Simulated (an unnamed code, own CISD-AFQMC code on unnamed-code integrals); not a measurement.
CH4B, SMILES `[BH-]C` (triplet; the order of the spin states depends on the level) (charge -1, multiplicity 3). This triplet lies 0.25 eV above the relaxed singlet at the level frozen-core CCSD(T)/aug-cc-pVTZ // PBE0-D3(BJ)/def2-TZVPD (unnamed code); other levels give the other order.

Z-matrix (Å, degrees):
```
C
H 1 1.0976
H 1 1.1064 2 105.59
H 1 1.1064 2 105.59 3 -111.71
B 1 1.5977 2 112.29 3 124.15
H 5 1.2110 1 127.85 2 179.96
```
Charge -1, spin multiplicity 3.

Frozen-core correlation energies in aug-cc-pVDZ at a geometry from PBE0-D3(BJ)/def2-TZVPD, on an HF energy of -64.77846 Ha (<S^2> = 2.01). Wave-function levels are from the unnamed code, the walk from an own CISD-AFQMC code on the unnamed code integrals (time step 0.005/Ha, trial state from CCSD amplitudes, largest double 0.03).

```tsv
level	correlation energy (mHa)
MP2	-237.8
CCSD	-270.7
CCSD(T)	-279.4
```

What correlation energy does phaseless AFQMC give, and where does it lie among these levels?

-280.7 ± 0.2 mHa (one standard error). AFQMC minus each level: MP2 -42.8 mHa, CCSD -9.9 mHa, CCSD(T) -1.3 mHa.
